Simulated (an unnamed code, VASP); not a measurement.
## Ta2CCl2 (Ta2CCl2 MXene monolayer) in two plane-wave programs

Wanted: the spread between two codes on one cell, functional and k mesh. Of the first pair: The structure shown is the start of the unnamed-code relaxation below; VASP solves that cell, so the two are compared at the walk's first step.

Main program and level: unnamed code; plane waves, with VASP 6.6.1 beside it; PBE.

### Step 1. Starting point

The cell holds 5 atoms: 2 Cl, 2 Ta and 1 C. Its edges and angles: a = 3.226 Å, b = 3.226 Å, c = 35.858 Å, α = 90.0°, β = 90.0°, γ = 120.0°. Vacuum lies along c. The height across the vacuum is the one that the program set for its solve, not the one typed.

### Step 2. The unnamed code: relaxation, PBE

The unnamed code runs on its default PAW (the set named soft_2) files.

The two programs are compared at the cell with which this relaxation starts, whose forces are those of its first step.

Contents of input.yaml:

```yaml
crystal:
  lattice:
    - [3.22608, 0.0, 0.0]
    - [-1.61304, 2.7938672346, 0.0]
    - [0.0, 0.0, 22.0291262556]
  atoms:
    - { symbol: Cl, position: [0.3333333333, 0.6666666667, 0.3631555745] }
    - { symbol: Ta, position: [0.6666666667, 0.3333333333, 0.4422162639] }
    - { symbol: C, position: [0.0, 0.0, 0.5] }
    - { symbol: Ta, position: [0.3333333333, 0.6666666667, 0.5577837361] }
    - { symbol: Cl, position: [0.6666666667, 0.3333333333, 0.6368444255] }
  periodic: [true, true, false]
kpoints:
  mp_grid: { grid: [12, 12, 1] }
hamiltonian:
  xc: pbe
scf:
  occupations: { method: fermi_dirac, width: 0.05 }
relax:
  f_tol: 0.01
  max_steps: 90
  cell: {}
```

Command:

```
$ dft run input.yaml --threads 4 --pin off --max-ram 8192MiB --backend cpu --events-out ev --progress --plain --runs-dir out
```

Numbers of over 12 decimals in the logs are rounded to 6 here.

The program printed:

```text
Warning: crystal.periodic: the lattice vector that does not repeat stood 0.000° off the slab's normal, 22.029 Å along it as the deck builds it. The run solves the slab on a vector along the normal, 35.858 Å long, with every atom where it was (on the deck's vector they left 16.00 Å outside them, and the widest stretch free of ions among them is 1.74 Å). A fractional position that the run reports is one of the run's ce [...]
crystal.periodic: the lattice vector that does not repeat stood 0.000° off the slab's normal, 22.029 Å along it as the deck builds it. The run solves the slab on a vector along the normal, 35.858 Å long, with every atom where it was (on the deck's vector they left 16.00 Å outside them, and the widest stretch free of ions among them is 1.74 Å). A fractional position that the run reports is one of the run's cell, which [...]
Engine: dft, x86_64-unknown-linux-gnu
Pseudopotentials: kind: paw
Pseudopotential: Cl, paw, valence charge 7, recommended cutoff 420 eV (normal), Cl.paw
Pseudopotential: Ta, paw, valence charge 13, recommended cutoff 420 eV (normal), Ta.paw
Pseudopotential: C, paw, valence charge 4, recommended cutoff 420 eV (normal), C.paw
Functional definition: PBE
  parameter kappa = 0.804
  parameter beta = 0.066725
  exchange = pbe_x(kappa = kappa, mu = beta*pi^2/3)
  correlation = pbe_c(beta = beta)
Crystal: 5 atoms, lattice volume = 323.199 Å³
Basis set: ecut = 420 eV, 6443 PW (Γ), exchange–correlation on 48×48×480 points (8 copies of the dense FFT grid, shifted against one another)
Bands: 27, of which v1, the nominal top of the filled ones, is band 22 counted from 1 (21 counted from 0)
Symmetry: 12 space group operations
Space group: P-3m1 (ITA 164), of the structure as read, at distance tolerance 6.9e-5 Å
k-points: 19 of 144
Non-local potential: Cl, projectors of the file, l = 0: 2, l = 1: 2, l = 2: 2
Non-local potential: Ta, projectors of the file, l = 0: 3, l = 1: 2, l = 2: 2, l = 3: 1
Non-local potential: C, projectors of the file, l = 0: 2, l = 1: 2, l = 2: 1
PAW form: soft (Blöchl's): semilocal exchange-correlation on the pseudo side does not see the compensation charge
PAW one-centre angular grid: Cl, 110 points (default); XC on 64 Gauss nodes
PAW one-centre angular grid: Ta, 590 points (default); XC on 64 Gauss nodes
PAW one-centre angular grid: C, 110 points (default); XC on 64 Gauss nodes
Initial density: superposition of atomic densities (neutral atoms: chi_scale 0, normalization atom), corrected by the library's trained network
Initial wavefunctions: pseudopotential atomic-orbital guess
Functional: x = pbe(κ = 0.804, μ = 0.219515), c = pbe(β = 0.066725)
[...]
SCF iter   2: F=—  HF=-22278.986229 eV  |F-HF|=—  |Δ(HF+E_count)|=   4.55e-6  Δρ=9.31e-5  dr2=4.78e-5  ethr=1.56e-7  ⟨swp⟩=3.3  Hψ=1194  notcnv=0
SCF iter   3: F=—  HF=-22278.986223 eV  |F-HF|=—  |Δ(HF+E_count)|=   6.09e-6  Δρ=2.55e-5  dr2=2.89e-6  ethr=1.09e-7  ⟨swp⟩=3.1  Hψ=920  notcnv=0
SCF iter   4: F=-22278.986223 eV  HF=-22278.986223 eV  |F-HF|=5.34e-8  |Δ(HF+E_count)|=   1.79e-7  Δρ=5.81e-6  dr2=1.50e-7  ethr=8.93e-10  ⟨swp⟩=5.7  Hψ=3202  notcnv=0
SCF 5 converged in 4 iterations: F = -22278.986223 eV  dr2 = 1.50e-7
relax step   5: F+E_penalty+E_count = -22278.98622343 eV  Δ(F+E_penalty+E_count) = -1.893e-4 eV  max|allowed force component| = 8.541e-3 eV/Å  Δτ_max = 0.0031 Å  P = +0.011 N/m  Ω = 342.037 Å³  energy of the carried Pulay correction = -2.712e-3 eV  fix = [c, alpha, beta]  reactions: c +0.000 N/m  (4 SCF iters, dr2 threshold 3.93e-7 eV, accepted)
[...]
relax step   6: F+E_penalty+E_count = -22278.99006800 eV  Δ(F+E_penalty+E_count) = -3.845e-3 eV  max|allowed force component| = 8.133e-3 eV/Å  Δτ_max = 0.0000 Å  P = +0.072 N/m  Ω = 342.037 Å³  fix = [c, alpha, beta]  reactions: c +0.000 N/m  stress off target by 7.24e-2 N/m on what of the cell is left free  SCF on the basis re-selected at this cell (its energy is not comparable with the rows above)  (7 SCF iters)
[...]
relax step   7: F+E_penalty+E_count = -22278.99005131 eV  Δ(F+E_penalty+E_count) = +1.668e-5 eV  max|allowed force component| = 3.458e-4 eV/Å  Δτ_max = 0.0010 Å  P = -0.001 N/m  Ω = 342.272 Å³  energy of the carried Pulay correction = -3.212e-5 eV  fix = [c, alpha, beta]  reactions: c -0.000 N/m  (5 SCF iters, dr2 threshold 5.10e-9 eV, accepted)
[...]
relax step   8: F+E_penalty+E_count = -22278.99008075 eV  Δ(F+E_penalty+E_count) = -2.944e-5 eV  max|allowed force component| = 3.378e-4 eV/Å  Δτ_max = 0.0000 Å  P = -0.001 N/m  Ω = 342.272 Å³  fix = [c, alpha, beta]  reactions: c -0.000 N/m  stress off target by 6.34e-4 N/m on what of the cell is left free  SCF on the basis re-selected at this cell (its energy is not comparable with the rows above)  (5 SCF iters)
basis re-selected at this cell: Δ(F+E_penalty+E_count) = -2.944e-5 eV, ΔP = +0.000 N/m vs the last step (what re-selecting the basis moved, of the pressure what is left beyond the Pulay correction that the steps carried, after the strain that the cell walked since its last selection, with what the two solves' SCF thresholds leave and, on support functions, any second-order correction that the steps lacked; it is no m [...]
SCF converged after 5 iterations
Free energy (F): -22278.990081 eV
Harris-Foulkes:  -22278.990081 eV  (|F-HF|=1.64e-10)
Internal energy: -22278.978753 eV  (E = F + TS)
E sigma→0 (E₀):  -22278.984417 eV
Entropy (-TS):   -0.011328 eV (-2.266 meV/atom)
Fermi energy:    -3.650026 eV
--- Per-component energies (eV) ---
  E_band       = -1074.881492
  E_kinetic    = 1147.272054
  E_local      = -126553.903737  (includes V_loc(G=0)·N_el)
  E_nonlocal   = 113.215282
  E_hartree    = 62579.884807
  E_xc         = -700.929838
  E_vxc        = -714.123600  (∫ρ·V_xc dr)
  E_paw        = -18211.421326  (= ΣΔE_a)
  E_vpaw       = -227.111408  (= ΣTr[D̂ρ^β])
  E_aug_tail   = 0.000467  (compensation charges beyond the density's cutoff)
  E_ewald      = 59346.903538
  E_smearing   = -0.011328  (= −TS)
  E_closure    = -0.000000  (closes the sum)
  Σ components = -22278.990081   (vs F -22278.990081, Δ=0.00e0)
--- Forces (eV/Å), atoms counted from 1 ---
  atom   1  Cl     0.00000000     0.00000000     0.00033778
  atom   2  Ta     0.00000000    -0.00000000     0.00008392
  atom   3  C     -0.00000000     0.00000000     0.00000000
  atom   4  Ta    -0.00000000     0.00000000    -0.00008392
  atom   5  Cl    -0.00000000     0.00000000    -0.00033778
  max |Σ_I F_I| component: 1.85e-17 eV/Å
--- 2D stress c σ (N/m, compression-positive) ---
       -0.000634       0.000000      -0.000000
        0.000000      -0.000634      -0.000000
       -0.000000      -0.000000      -0.000000
  P = ½ c Tr σ = -0.0006 N/m
--- Relaxed structure (6 steps of the walk, 6 accepted, 2 SCFs on fresh bases) ---
  F+E_penalty+E_count = -22278.99008075 eV   max|allowed force component| = 3.378e-4 eV/Å   (the final SCF, on the basis selected at the relaxed cell)
  cell:  # Å, volume = 342.2719 Å³
    - [3.319906, 0.0, 0]
    - [-1.659953, 2.875123, 0]
    - [0, 0, 35.858253]
  atoms:
    - { symbol: Cl, position: [0.333333, 0.666667, 0.226880] }
    - { symbol: Ta, position: [0.666667, 0.333333, 0.277447] }
    - { symbol: C, position: [0, 0, 0.307170] }
    - { symbol: Ta, position: [0.333333, 0.666667, 0.336892] }
    - { symbol: Cl, position: [0.666667, 0.333333, 0.387459] }
```

The job ended after 17 s (4 threads of Intel Xeon 6975P-C (Granite Rapids), shared host; peak memory 0.7 GiB).

### Step 3. VASP: single point, PBE, start cell, pair 1

The same cell, functional, mesh and smearing now go to VASP, with its own data sets.

Lines of VASP's logs that name or quote its potential files are left out.

Contents of INCAR:

```
SYSTEM = Ta2CCl2
PREC = Accurate
ENCUT = 520
EDIFF = 1E-06
NELM = 120
ISMEAR = -1
SIGMA = 0.05
LREAL = .FALSE.
ALGO = Normal
GGA = PE
NBANDS = 26
LASPH = .TRUE.
LORBIT = 11
LWAVE = .FALSE.
LCHARG = .FALSE.
ISIF = 2
LDIPOL = .TRUE.
IDIPOL = 3
DIPOL = 0.5 0.5 0.307
LVHAR = .TRUE.
GGA_COMPAT = .FALSE.
NELMDL = -8
KPAR = 2
```

Contents of POSCAR:

```
Ta2CCl2
1.0
    3.2260800000      0.0000000000      0.0000000000
   -1.6130400000      2.7938670000      0.0000000000
    0.0000000000      0.0000000000     35.8582530000
Cl Ta C
2 2 1
Direct
    0.3333333333      0.6666666667      0.2231006625
    0.6666666667      0.3333333333      0.3912384131
    0.6666666667      0.3333333333      0.2716707364
    0.3333333333      0.6666666667      0.3426683392
    0.0000000000      0.0000000000      0.3071695378
```

Contents of KPOINTS:

```
Automatic mesh
0
Gamma
12 12 1
0 0 0
```

The projector-augmented-wave data sets are Cl, Ta_pv and C (PBE family, release 64).

Command:

```
$ mpirun -np 2 vasp_std
```

The program printed:

```text
[banner, memory and clock lines left out]
running    2 mpi-ranks, on    1 nodes
 distrk:  each k-point on    1 cores,    2 groups
 distr:  one band on    1 cores,    1 groups

 POSCAR found type information on POSCAR ClTaC
 POSCAR found :  3 types and       5 ions
 LDA part: xc-table for (Slater+PW92), standard interpolation
 POSCAR, INCAR and KPOINTS ok, starting setup
 FFT: planning ... GRIDC
 FFT: planning ... GRID_SOFT
 FFT: planning ... GRID
 WAVECAR not read
 entering main loop
       N       E                     dE             d eps       ncg     rms          rms(c)
DAV:   1     0.321907472247E+03    0.32191E+03   -0.18874E+04  1220   0.120E+03
DAV:   2    -0.631614715577E+01   -0.32822E+03   -0.32263E+03  1338   0.269E+02
DAV:   3    -0.443449724456E+02   -0.38029E+02   -0.37764E+02  1266   0.869E+01
DAV:   4    -0.454416381397E+02   -0.10967E+01   -0.10909E+01  1400   0.165E+01
DAV:   5    -0.454663853051E+02   -0.24747E-01   -0.24696E-01  1304   0.239E+00
DAV:   6    -0.454674792489E+02   -0.10939E-02   -0.10930E-02  1408   0.483E-01
DAV:   7    -0.454675172869E+02   -0.38038E-04   -0.38016E-04  1328   0.869E-02
DAV:   8    -0.454675194640E+02   -0.21771E-05   -0.21765E-05  1248   0.202E-02    0.276E+01
DAV:   9    -0.402546716175E+02    0.52128E+01   -0.30030E+01  1256   0.273E+01    0.120E+01
DAV:  10    -0.401831474377E+02    0.71524E-01   -0.17795E+00  1158   0.711E+00    0.457E+00
DAV:  11    -0.401568487563E+02    0.26299E-01   -0.25710E-01  1246   0.244E+00    0.826E-01
DAV:  12    -0.401468108914E+02    0.10038E-01   -0.35376E-02  1224   0.811E-01    0.469E-01
DAV:  13    -0.401455267009E+02    0.12842E-02   -0.71330E-03  1462   0.465E-01    0.160E-01
DAV:  14    -0.401452534629E+02    0.27324E-03   -0.11424E-03  1328   0.154E-01    0.725E-02
[...]
DAV:  18    -0.401454879496E+02   -0.15922E-03   -0.43049E-05  1196   0.215E-02    0.389E-03
DAV:  19    -0.401455210635E+02   -0.33114E-04   -0.46443E-06  1152   0.857E-03    0.307E-03
DAV:  20    -0.401455566664E+02   -0.35603E-04   -0.11465E-06   870   0.411E-03    0.195E-03
DAV:  21    -0.401455885771E+02   -0.31911E-04   -0.10845E-06   880   0.278E-03    0.922E-04
DAV:  22    -0.401456087826E+02   -0.20205E-04   -0.10127E-06   868   0.202E-03    0.656E-04
DAV:  23    -0.401456156507E+02   -0.68681E-05   -0.21843E-07   810   0.106E-03    0.250E-04
DAV:  24    -0.401456185904E+02   -0.29397E-05   -0.13315E-07   766   0.885E-04    0.153E-04
DAV:  25    -0.401456191107E+02   -0.52038E-06   -0.89240E-09   572   0.383E-04
   1 F= -.40145619E+02 E0= -.40131943E+02  d E =-.273531E-01
```

[end of part 1 of 2]

[Lines on the potential files, build, host, timing and source positions are cut from VASP's logs without a mark.]

[Logs are printed without paths, hosts, clocks, repeated set-up lines and the standing remarks that a program may print on its own settings, such as how far it seeks lower states.]

[Hosts, paths, dates, database ids (printed as entryN), source tags and the programs' standing remarks are cut or masked in the printed files.]

[VASP runs that did not converge can be left out without a line of their own.]
